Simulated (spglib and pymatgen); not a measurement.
Simulated powder pattern, Co Kα, λ = 1.79026 Å (kinematic, ideal powder, no thermal factors, no anomalous dispersion; the 14 strongest lines at most, above 1 %, up to 2θ = 90°):

| 2θ (°) | I/Imax (%) |
|---|---|
| 19.80 | 37 |
| 23.22 | 51 |
| 25.21 | 100 |
| 30.55 | 35 |
| 30.70 | 39 |
| 39.35 | 59 |
| 39.71 | 54 |
| 39.75 | 66 |
| 39.99 | 71 |
| 40.23 | 88 |
| 40.53 | 90 |
| 41.53 | 45 |
| 52.31 | 55 |
| 60.32 | 34 |

Q: To which candidate does the pattern belong?
A) K2Li3CoO4, P2₁/c (No. 14), a = 5.5739 Å, b = 8.8487 Å, c = 11.0194 Å, α = γ = 90.00°, β = 111.28°
B) KLi3SiO4, P-1 (No. 2), a = 5.8116 Å, b = 7.4355 Å, c = 9.8281 Å, α = 84.02°, β = 76.53°, γ = 80.19°
C) K2Li3FeO4, P2₁/c (No. 14), a = 5.6412 Å, b = 8.8961 Å, c = 11.1535 Å, α = γ = 90.00°, β = 111.03°
D) Li3Fe2CoO6, C2/m (No. 12), a = 5.0745 Å, b = 8.7913 Å, c = 5.1455 Å, α = γ = 90.00°, β = 109.10°

A: C, K2Li3FeO4, P2₁/c (No. 14), a = 5.6412 Å, b = 8.8961 Å, c = 11.1535 Å, α = γ = 90.00°, β = 111.03°

Other candidates: KLi3SiO4, DFT-relaxed, Materials Project mp-1211498; Li3Fe2CoO6, DFT-relaxed, Materials Project mp-1222513; K2Li3CoO4, DFT-relaxed, Materials Project mp-757868.

Coordinates from mp-16955 of the Materials Project (computed, not measured). Worked out with spglib and pymatgen to 0.01 Å.
